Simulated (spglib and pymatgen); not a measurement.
**Rb₂RuO₄ in Pnma**

Space group Pnma (No. 62); a = 8.104 Å, b = 6.215 Å, c = 11.008 Å, α = β = γ = 90.00°

```tsv
atom	site	symmetry	x	y	z
Rb	4c	.m.	0.1583	0.2500	0.0800
Rb	4c	.m.	0.0070	0.7500	0.2961
Ru	4c	.m.	0.2196	0.2500	0.4216
O	4c	.m.	0.1937	0.7500	0.0707
O	4c	.m.	0.0018	0.2500	0.4244
O	8d	1	0.2978	0.0177	0.3472
```

The cell is strained by +3 % along [010]; perpendicular directions and fractional coordinates are kept.

### Question
What space group results, and how do the sites split?

### Answer
Orthorhombic, point group mmm (order 8, from 8), Pearson symbol oP28. Geometry alone; nothing is said of energy. Sites in one of the equivalent settings:

Space group Pnma (No. 62); a = 8.104 Å, b = 6.402 Å, c = 11.008 Å, α = β = γ = 90.00°

```csv
atom,site,symmetry,x,y,z
Rb,4c,.m.,0.1583,0.2500,0.0800
Rb,4c,.m.,0.0070,0.7500,0.2961
Ru,4c,.m.,0.2196,0.2500,0.4216
O,4c,.m.,0.1937,0.7500,0.0707
O,4c,.m.,0.0018,0.2500,0.4244
O,8d,1,0.2978,0.0177,0.3472
```

Coordinates from mp-542697 of the Materials Project (computed, not measured). (spglib and pymatgen; tolerance 0.01 Å.)
